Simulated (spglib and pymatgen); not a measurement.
**MgAu$_{5}$: one structure**

A powder of MgAu$_{5}$ is hexagonal.

Simulated powder pattern, Cu Kα, λ = 1.54184 Å (kinematic, ideal powder, no thermal factors, no anomalous dispersion; the 18 strongest lines at most, above 1 %, up to 2θ = 90°):

| 2θ (°) | I/Imax (%) |
|---|---|
| 18.55 | 4.3 |
| 20.40 | 9.4 |
| 27.71 | 11 |
| 35.73 | 25 |
| 37.61 | 27 |
| 40.55 | 100 |
| 41.49 | 2.2 |
| 43.16 | 2.9 |
| 45.81 | 2.2 |
| 52.84 | 17 |
| 59.41 | 2.5 |
| 64.19 | 17 |
| 69.86 | 21 |
| 75.69 | 3.0 |
| 76.85 | 21 |
| 78.74 | 15 |
| 80.28 | 3.2 |
| 87.75 | 4.3 |

### Question
Index the lines and give the lattice centring and cell parameters.

### Answer
Centring P, a = b = 5.026 Å, c = 4.783 Å, α = β = 90.00°, γ = 120.00°. Lines: 18.55° (0001), 20.40° (1 0 -1 0), 27.71° (1 0 -1 1), 35.73° (1 1 -2 0), 37.61° (0002), 40.55° (1 1 -2 1), 41.49° (2 0 -2 0), 43.16° (1 0 -1 2), 45.81° (2 0 -2 1), 52.84° (1 1 -2 2), 59.41° (2 1 -3 1), 64.19° (3 0 -3 0), 69.86° (1 1 -2 3), 75.69° (2 2 -4 0), 76.85° (3 0 -3 2), 78.74° (2 2 -4 1), 80.28° (0004), 87.75° (2 2 -4 2). The structure behind the pattern has space group P-62m (No. 189); the lines alone need not fix it.

Coordinates from mp-1185852 of the Materials Project (computed, not measured). By spglib and pymatgen, symprec 0.01 Å.
